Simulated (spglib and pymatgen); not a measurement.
LuZnSn: hexagonal, a = 4.4001 Å, b = 4.4001 Å, c = 15.7521 Å, α = 90.00°, β = 90.00°, γ = 120.00°.

Compute d for (103) and (123) and their interplanar angle.

d(103) = 3.084 Å, d(123) = 1.389 Å, angle between normals 41.8°; both lie in the zone [-3 0 1].

Give the spacings of the planes (3 2 -2) and (-1 3 -1) and the angle between them.

d(3 2 -2) = 0.869 Å, d(-1 3 -1) = 1.434 Å, angle between normals 55.4°; both lie in the zone [4 5 11].

Compute d for (2 3 -2) and (301) and their interplanar angle.

d(2 3 -2) = 0.869 Å, d(301) = 1.266 Å, angle between normals 38.1°; both lie in the zone [3 -8 -9].

The structure is the DFT-relaxed one (GGA, GGA+U or r2SCAN) of Materials Project entry mp-1210661. By spglib and pymatgen, symprec 0.01 Å.
